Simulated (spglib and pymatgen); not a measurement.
```cif
data_Al8Eu12P16
_chemical_formula_sum 'Eu12 Al8 P16'
_space_group_name_H-M_alt 'C2/c'
_space_group_IT_number 15
_space_group_name_Hall '-C 2yc'
_cell_length_a 12.94662
_cell_length_b 10.03322
_cell_length_c 6.55383
_cell_angle_alpha 90.000
_cell_angle_beta 90.186
_cell_angle_gamma 90.000
loop_
_atom_site_label
_atom_site_type_symbol
_atom_site_symmetry_multiplicity
_atom_site_Wyckoff_symbol
_atom_site_fract_x
_atom_site_fract_y
_atom_site_fract_z
_atom_site_occupancy
Eu1 Eu 8 f 0.12048 0.12919 0.03603 1
Eu2 Eu 4 e 0.00000 0.59804 0.25000 1
Al1 Al 8 f 0.20454 0.37587 0.41475 1
P1 P 8 f 0.11624 0.17548 0.52527 1
P2 P 8 f 0.15875 0.41764 0.07009 1
```

Problem. Do the factor-group analysis of the Γ-point phonons.

Solution. Point group 2/m, 18 atoms in the primitive cell, 54 modes. Γ = 13Ag + 14Bg + 13Au + 14Bu. Acoustic: Au + 2Bu. IR active: 12Au + 12Bu. Raman active: 13Ag + 14Bg. Silent: none. (Labels as in phonopy's character tables, standard setting.)

Structure: Materials Project mp-1205409, relaxed with DFT. By spglib and pymatgen, symprec 0.01 Å.
